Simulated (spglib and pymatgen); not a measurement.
```cif
data_La2Pm6
_chemical_formula_sum 'La2 Pm6'
_space_group_name_H-M_alt 'P63/mmc'
_space_group_IT_number 194
_space_group_name_Hall '-P 6c 2c'
_cell_length_a 7.52264
_cell_length_b 7.52264
_cell_length_c 5.87266
_cell_angle_alpha 90.000
_cell_angle_beta 90.000
_cell_angle_gamma 120.000
loop_
_atom_site_label
_atom_site_type_symbol
_atom_site_symmetry_multiplicity
_atom_site_Wyckoff_symbol
_atom_site_fract_x
_atom_site_fract_y
_atom_site_fract_z
_atom_site_occupancy
La1 La 2 d 0.66667 0.33333 0.25000 1
Pm1 Pm 6 h 0.16608 0.33216 0.25000 1
```

Decompose the zone-centre vibrations into irreducible representations and say which are IR or Raman active.

Point group 6/mmm, 8 atoms in the primitive cell, 24 modes. Γ = A1g + A2g + 2B1g + E1g + 3E2g + 2A2u + B1u + B2u + 3E1u + E2u. Acoustic: A2u + E1u. IR active: A2u + 2E1u. Raman active: A1g + E1g + 3E2g. Silent: A2g + 2B1g + B1u + B2u + E2u. (Labels as in phonopy's character tables, standard setting.)

The structure is the DFT-relaxed one (GGA, GGA+U or r2SCAN) of Materials Project entry mp-976823. Worked out with spglib and pymatgen to 0.01 Å.
